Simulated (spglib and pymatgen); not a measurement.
## NdAlGa in P-6m2

```cif
data_AlGaNd
_chemical_formula_sum 'Nd1 Al1 Ga1'
_space_group_name_H-M_alt 'P-6m2'
_space_group_IT_number 187
_space_group_name_Hall 'P -6 2'
_cell_length_a 4.35811
_cell_length_b 4.35811
_cell_length_c 4.22706
_cell_angle_alpha 90.000
_cell_angle_beta 90.000
_cell_angle_gamma 120.000
loop_
_atom_site_label
_atom_site_type_symbol
_atom_site_symmetry_multiplicity
_atom_site_Wyckoff_symbol
_atom_site_fract_x
_atom_site_fract_y
_atom_site_fract_z
_atom_site_occupancy
Nd1 Nd 1 a 0.00000 0.00000 0.00000 1
Al1 Al 1 d 0.33333 0.66667 0.50000 1
Ga1 Ga 1 f 0.66667 0.33333 0.50000 1
```

Task: What layers does a cut along (101) meet, and what is the surface unit cell?

Result: Surface mesh 4.358 Å × 6.071 Å, angle 111.0°, area 24.70 Å². The stacking repeats (up to a lateral shift) every 2.815 Å. Layers (atoms within 0.1 Å grouped), per mesh:

```tsv
layer	height (Å)	atoms	gap to next (Å)
1	0.00	Al	0.47
2	0.47	Nd	0.47
3	0.94	Ga	1.88
```

Structure: Materials Project mp-1220166, relaxed with DFT. Worked out with spglib and pymatgen to 0.01 Å.
